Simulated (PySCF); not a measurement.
Gas-phase reaction: 4 Ga(CH₃)₃ ⇌ 4 GaH + 2 H + 3 C₄H₁₀ (n-butane)

Method: PySCF energies plus ideal-gas RRHO corrections (1 bar). † marks an energy on the PBE0/def2-TZVP geometry and frequencies; other levels use their own. MP2 freezes the core. 6-31G* has spherical d functions here. Open shells (unrestricted): H (multiplicity 2); the rest are closed-shell singlets. B3LYP is the form with VWN-RPA correlation. Ga: all electrons, no relativistic terms. GaH: computed as isolated molecules; such fragments, hydroxides, amides, oligomers or adducts are transient or little studied in the gas. MP2 isn't extrapolated to the basis-set limit.

B3LYP/6-31G* gives ΔH°(298 K) = 803 kJ.

What do MP2/def2-TZVPP†, HF/def2-TZVP†, PBE0/def2-TZVP give?

MP2/def2-TZVPP†: 1104 kJ; HF/def2-TZVP†: 718 kJ; PBE0/def2-TZVP: 965 kJ. For scale, ΔH°(298 K) is 803 kJ at this level, 963 kJ at ωB97M-V/def2-TZVP†, and runs from 678 to 1104 kJ over the 17 levels computed († marks an energy on the PBE0/def2-TZVP geometry).
